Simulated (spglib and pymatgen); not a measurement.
YbVO3 in Pnma

Space group Pnma (No. 62); a = 5.459 Å, b = 7.555 Å, c = 5.273 Å, α = β = γ = 90.00°

| atom | site | symmetry | x | y | z |
|---|---|---|---|---|---|
| Yb | 4c | .m. | 0.0570 | 0.2500 | 0.9867 |
| V | 4b | -1 | 0.0000 | 0.0000 | 0.5000 |
| O | 8d | 1 | 0.2009 | 0.5421 | 0.2080 |
| O | 4c | .m. | 0.4802 | 0.2500 | 0.0874 |

Q: How many optical modes are there at Γ, of which symmetry, and which show in IR and Raman spectra?

A: Point group mmm, 20 atoms in the primitive cell, 60 modes. Γ = 7Ag + 5B1g + 7B2g + 5B3g + 8Au + 10B1u + 8B2u + 10B3u. Acoustic: B1u + B2u + B3u. IR active: 9B1u + 7B2u + 9B3u. Raman active: 7Ag + 5B1g + 7B2g + 5B3g. Silent: 8Au. (Labels as in phonopy's character tables, standard setting.)

Coordinates from mp-703673 of the Materials Project (computed, not measured). Worked out with spglib and pymatgen to 0.01 Å.
